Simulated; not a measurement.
## SiRh in Fm-3m

Space group Fm-3m (No. 225); a = 4.922 Å, b = 4.922 Å, c = 4.922 Å, α = 90.00°, β = 90.00°, γ = 90.00°

```
atom  site  symmetry       x       y       z
----  ----  --------  ------  ------  ------
Si      4a      m-3m  0.0000  0.0000  0.0000
Rh      4b      m-3m  0.5000  0.5000  0.5000
```

Question: How many optical modes are there at Γ, of which symmetry, and which show in IR and Raman spectra?

Answer: Point group m-3m, 2 atoms in the primitive cell, 6 modes. Γ = 2T1u. Acoustic: T1u. IR active: T1u. Raman active: none. Silent: none. (Labels as in phonopy's character tables, standard setting.)

Relaxed structure: PBE, not spin-polarised, no dispersion term. This is a model phase: the elements were set into a structure type, and it need not exist. Analysis: spglib and pymatgen, 0.01 Å.
